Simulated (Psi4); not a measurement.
C2H2, singlet, geometry from GFN2-xTB. Base run: Psi4 with CCSD(T)/3-21G.

Psi4 was given this input:
```
memory 2 GB

molecule {
0 1
  C    -0.42358987    0.04211197    0.18653528
  C     0.74588654   -0.07415368   -0.32846431
  H    -0.65829888    0.73527653    0.98225098
  H    -1.27548111   -0.54302623   -0.13067682
}

set basis 3-21g

energy('ccsd(t)')
print_variables()
```

Each row names what was changed in the base input (with any setting that the change needs).

```csv
change,ΔE vs base (mEh),MP2 correlation (Eh),basis functions
base,0.000,-0.15648,22
method = cepa(1),4.323,-0.15648,22
method = mp2.5,22.764,-0.15644,22
method = cisd,17.442,-0.15648,22
freeze_core = on,2.946,-0.15332,22
method = qcisd(t),-0.330,-0.15648,22
puream = on,0.000,-0.15648,22
method = scs-mp2,27.471,-0.15648,22
cc_type = df,-0.019,-0.15644,22
method = omp2,26.781,-0.15644,22
```
